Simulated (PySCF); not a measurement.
Gas-phase reaction: AlCH₃ + 3 C₂H₄ ⇌ AlH(CH₃)₂ + C₅H₈ (cyclic)

Energies from PySCF, thermal terms from the rigid-rotor harmonic-oscillator model, ideal gas at 1 bar. † marks an energy on the PBE0/def2-TZVP geometry and frequencies; other levels use their own. MP2 and CCSD(T) freeze the core. 6-31G* has spherical d functions here. All species are closed-shell singlets. Methyl groups turn as free rotors in AlH(CH₃)₂. AlCH₃, AlH(CH₃)₂: computed as isolated molecules; such fragments, hydroxides, amides, oligomers or adducts are transient or little studied in the gas. MP2 isn't extrapolated to the basis-set limit; its ΔH°(298 K) is -342.6 kJ in def2-SVP and -335.7 kJ in def2-TZVPP. CCSD(T) isn't extrapolated to the basis-set limit. The harmonic model lacks anharmonicity and excited electronic states, which grow with temperature; levels with a mode under 35 cm⁻¹ are left out.

| level | ΔE electronic, kJ | ΔH°(298 K), kJ | ΔS°(298 K), J/K | ΔG°(1400 K), kJ |
|---|---|---|---|---|
| BLYP/def2-TZVP† | -225 | -217 | -296 | 188 |
| CCSD(T)/def2-SVP† | -302 | -295 | -296 | 111 |
| HF/6-31G* | -276 | -268 | -297 | 140 |
| M06-2X/def2-TZVP† | -309 | -301 | -296 | 104 |
| MP2/def2-TZVPP† | -343 | -336 | -296 | 70 |
| PBE/def2-SVP | -341 | -333 | -296 | 72 |
| PBE0/def2-TZVP | -338 | -331 | -296 | 75 |
| r2SCAN/def2-TZVP† | -340 | -333 | -296 | 73 |
| ωB97X-V/def2-TZVP† | -347 | -339 | -296 | 66 |
ΔH° is lowest at ωB97X-V/def2-TZVP† and highest at BLYP/def2-TZVP†. No reference value is set beside these.
